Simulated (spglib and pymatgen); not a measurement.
Space group I-42d (No. 122); a = b = 5.1822 Å, c = 10.4021 Å, α = β = γ = 90.00°

```json
[
 {"atom": "Be", "site": "4b", "symmetry": "-4..", "x": "0.0000", "y": "0.0000", "z": "0.5000"},
 {"atom": "Ge", "site": "4a", "symmetry": "-4..", "x": "0.0000", "y": "0.0000", "z": "0.0000"},
 {"atom": "P", "site": "8d", "symmetry": ".2.", "x": "0.2500", "y": "0.2246", "z": "0.3750"}
]
```

Q: Describe the stacking of atomic layers parallel to (101) and the surface mesh of an ideal cut.

A: Surface mesh 5.182 Å × 6.362 Å, angle 114.0°, area 30.11 Å². The stacking repeats (up to a lateral shift) every 4.638 Å. Layers (atoms within 0.1 Å grouped), per mesh:

```
layer  height (Å)  atoms  gap to next (Å)
-----  ----------  -----  ---------------
1            0.00      P             0.46
2            0.46     Be             0.58
3            1.04      P             0.58
4            1.62     Be             0.46
5            2.08      P             0.70
6            2.78     Ge             0.58
7            3.36      P             0.58
8            3.94     Ge             0.70
```

Structure: Materials Project mp-1013527, relaxed with DFT. By spglib and pymatgen, symprec 0.01 Å.
